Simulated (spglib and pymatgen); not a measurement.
Space group P-1 (No. 2); a = 3.8519 Å, b = 8.3307 Å, c = 8.4198 Å, α = 95.66°, β = 103.09°, γ = 90.41°

```tsv
atom	site	symmetry	x	y	z
Na	2i	1	0.2886	0.3118	0.5774
W	2i	1	0.0400	0.3679	0.1751
W	2i	1	0.1479	0.9759	0.1969
O	2i	1	0.0020	0.1551	0.0044
O	2i	1	0.3908	0.0106	0.8130
O	2i	1	0.5652	0.3568	0.1580
O	1c	-1	0.0000	0.5000	0.0000
O	2i	1	0.1632	0.5109	0.3473
O	2i	1	0.1833	0.8458	0.3500
O	2i	1	0.1551	0.1896	0.3101
```

Q: Generate every atomic position in the conventional cell.

A: 19 atoms, in fractional coordinates:

```
atom       x       y       z
----  ------  ------  ------
Na    0.2886  0.3118  0.5774
Na    0.7114  0.6882  0.4226
W     0.0400  0.3679  0.1751
W     0.9600  0.6321  0.8249
W     0.1479  0.9759  0.1969
W     0.8521  0.0241  0.8031
O     0.0020  0.1551  0.0044
O     0.9980  0.8449  0.9956
O     0.3908  0.0106  0.8130
O     0.6092  0.9894  0.1870
O     0.4348  0.6432  0.8420
O     0.5652  0.3568  0.1580
O     0.0000  0.5000  0.0000
O     0.1632  0.5109  0.3473
O     0.8368  0.4891  0.6527
O     0.1833  0.8458  0.3500
O     0.8167  0.1542  0.6500
O     0.1551  0.1896  0.3101
O     0.8449  0.8104  0.6899
```

The structure is the DFT-relaxed one (GGA, GGA+U or r2SCAN) of Materials Project entry mp-27248. Worked out with spglib and pymatgen to 0.01 Å.
